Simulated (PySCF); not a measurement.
Gas-phase reaction: Sn₂O₂ + S₂O = 2 SnS + 3 O

Computed with PySCF and rigid-rotor harmonic-oscillator thermochemistry at 1 bar. † marks an energy on the PBE0/def2-TZVP geometry and frequencies; other levels use their own. CCSD(T) freezes the core. Open shells (unrestricted): O (multiplicity 3); the rest are closed-shell singlets. Spin-orbit splitting is ignored; it lowers the true energy and changes the entropy of O. Sn: scalar-relativistic def2 core potential, no spin-orbit coupling. Sn₂O₂: computed as isolated molecules; such fragments, hydroxides, amides, oligomers or adducts are transient or little studied in the gas. CCSD(T) isn't extrapolated to the basis-set limit. Warning, large T1 diagnostic: S₂O, Sn₂O₂, SnS (CCSD(T)/def2-SVP†, CCSD(T)/def2-TZVPP†).

PBE0/def2-TZVP gives ΔH°(298 K) = 1225 kJ.

### Question
What do ωB97X-V/def2-TZVP†, CCSD(T)/def2-SVP†, CCSD(T)/def2-TZVPP† give?

### Answer
ωB97X-V/def2-TZVP†: 1270 kJ; CCSD(T)/def2-SVP†: 994 kJ; CCSD(T)/def2-TZVPP†: 1192 kJ. For scale, ΔH°(298 K) is 1225 kJ at this level, 1268 kJ at ωB97M-V/def2-TZVP†, and runs from 488 to 2231 kJ over the 18 levels computed († marks an energy on the PBE0/def2-TZVP geometry).
